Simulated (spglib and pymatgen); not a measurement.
Space group Fm-3m (No. 225); a = b = c = 8.658 Å, α = β = γ = 90.00°

| atom | site | symmetry | x | y | z |
|---|---|---|---|---|---|
| K | 4b | m-3m | 0.5000 | 0.5000 | 0.5000 |
| Rb | 8c | -43m | 0.2500 | 0.2500 | 0.2500 |
| Co | 4a | m-3m | 0.0000 | 0.0000 | 0.0000 |
| F | 24e | 4m.m | 0.0000 | 0.0000 | 0.2133 |

Problem. What layers does a cut along (111) meet, and what is the surface unit cell?

Solution. Surface mesh 6.122 Å × 6.122 Å, angle 120.0°, area 32.46 Å². The stacking repeats (up to a lateral shift) every 4.999 Å. Layers (atoms within 0.1 Å grouped), per mesh:

```json
[
 {"layer": "1", "height (Å)": "0.00", "atoms": "K", "formal charge": "+1", "gap to next (Å)": "1.25"},
 {"layer": "2", "height (Å)": "1.25", "atoms": "Rb", "formal charge": "+1", "gap to next (Å)": "0.18"},
 {"layer": "3", "height (Å)": "1.43", "atoms": "F3", "formal charge": "-3", "gap to next (Å)": "1.07"},
 {"layer": "4", "height (Å)": "2.50", "atoms": "Co", "formal charge": "+3", "gap to next (Å)": "1.07"},
 {"layer": "5", "height (Å)": "3.57", "atoms": "F3", "formal charge": "-3", "gap to next (Å)": "0.18"},
 {"layer": "6", "height (Å)": "3.75", "atoms": "Rb", "formal charge": "+1", "gap to next (Å)": "1.25"}
]
```

With formal charges K +1, Rb +1, Co +3, F -1: every repeat unit of whole layers carries a dipole, Tasker type III (polar); the ideal cut needs charge compensation.

Structure: Materials Project mp-560071, relaxed with DFT. (spglib and pymatgen; tolerance 0.01 Å.)
